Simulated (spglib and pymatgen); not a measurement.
```cif
data_Al8Ho12
_chemical_formula_sum 'Ho12 Al8'
_space_group_name_H-M_alt 'P42/mnm'
_space_group_IT_number 136
_space_group_name_Hall '-P 4n 2n'
_cell_length_a 8.15342
_cell_length_b 8.15342
_cell_length_c 7.59041
_cell_angle_alpha 90.000
_cell_angle_beta 90.000
_cell_angle_gamma 90.000
loop_
_atom_site_label
_atom_site_type_symbol
_atom_site_symmetry_multiplicity
_atom_site_Wyckoff_symbol
_atom_site_fract_x
_atom_site_fract_y
_atom_site_fract_z
_atom_site_occupancy
Ho1 Ho 4 d 0.00000 0.50000 0.25000 1
Ho2 Ho 4 f 0.65115 0.65115 0.00000 1
Ho3 Ho 4 g 0.29838 0.29838 0.50000 1
Al1 Al 8 j 0.11851 0.11851 0.19642 1
```

Problem. What layers does a cut along (110) meet, and what is the surface unit cell?

Solution. Surface mesh 7.590 Å × 11.531 Å, angle 90.0°, area 87.52 Å². The stacking repeats (up to a lateral shift) every 5.765 Å. Layers (atoms within 0.1 Å grouped), per mesh:

| layer | height (Å) | atoms | gap to next (Å) |
|---|---|---|---|
| 1 | 0.00 | Al2 | 0.38 |
| 2 | 0.38 | Ho | 0.58 |
| 3 | 0.96 | Ho | 0.56 |
| 4 | 1.52 | Ho4 | 0.56 |
| 5 | 2.07 | Ho | 0.58 |
| 6 | 2.66 | Ho | 0.38 |
| 7 | 3.03 | Al2 | 1.37 |
| 8 | 4.40 | Al4 Ho4 | 1.37 |

Structure: Materials Project mp-1106135, relaxed with DFT. Analysis: spglib and pymatgen, 0.01 Å.
